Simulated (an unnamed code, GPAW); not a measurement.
A GPAW input for a self-consistent single point of LuH₂ (P1, 3 atoms in the cell) (DFT LDA (Perdew-Wang 92), plane waves, GPAW PAW datasets LDA (gpaw-data 1.0.1)):

```python
from ase import Atoms
from ase.units import GPa
from gpaw import GPAW, PW

atoms = Atoms(['Lu', 'H', 'H'],
              cell=[[0.000000, 2.494595, 2.494595],
                    [2.494595, 0.000000, 2.494595],
                    [2.494595, 2.494595, 0.000000]],
              scaled_positions=[[0.033058, -0.032038, -0.006623],
                                [0.226536, 0.253991, 0.243282],
                                [0.740407, 0.778047, 0.763341]],
              pbc=True)

calc = GPAW(mode=PW(850),
            xc='LDA',
            kpts={'size': (8, 8, 8), 'gamma': True},
            occupations={'name': 'methfessel-paxton', 'width': 0.2, 'order': 0},
            nbands=-9,
            convergence={'forces': 0.001},
            symmetry={'symmorphic': False, 'tolerance': 0.0005},
            maxiter=100)

atoms.calc = calc

energy = atoms.get_potential_energy()
print('Energy (eV):', round(energy, 6))
forces = atoms.get_forces()
print('Forces (eV/Ang):')
print(forces.round(5))
stress = atoms.get_stress()
print('Stress (GPa, Voigt):', (stress / GPa).round(4))
```

Question: Give the unnamed-code input for the same structure, mesh, smearing and functional.

Answer: One input that does it (others would too):

Input for the unnamed code:
```yaml
# LuH2
crystal:
  lattice:
    - [0.00000000, 2.49459500, 2.49459500]
    - [2.49459500, 0.00000000, 2.49459500]
    - [2.49459500, 2.49459500, 0.00000000]
  atoms:
    - { symbol: Lu, position: [0.03305800, -0.03203800, -0.00662300] }
    - { symbol: H, position: [0.22653600, 0.25399100, 0.24328200] }
    - { symbol: H, position: [0.74040700, 0.77804700, 0.76334100] }
kpoints:
  mp_grid: { grid: [8, 8, 8] }
hamiltonian:
  xc: lda
  pseudopotentials: { paw: { folder: ./paw }, kind: paw }
scf:
  occupations: { method: gaussian, width: 0.2 eV }
output:
  forces: true
  eigenvalues: true
  stress: true
```

Basis, cutoffs, solver keys and any potentials are the target program's own. This input uses DFT, LDA (PW92), plane waves, PAW files made with PBE. LDA parametrisations can differ slightly between programs.

The starting cell comes from a database of computed structures (which also holds hypothetical and non-ambient phases and stackings), without a prior relaxation at this level. Its atoms were displaced at random from the sites of space group no. 225.
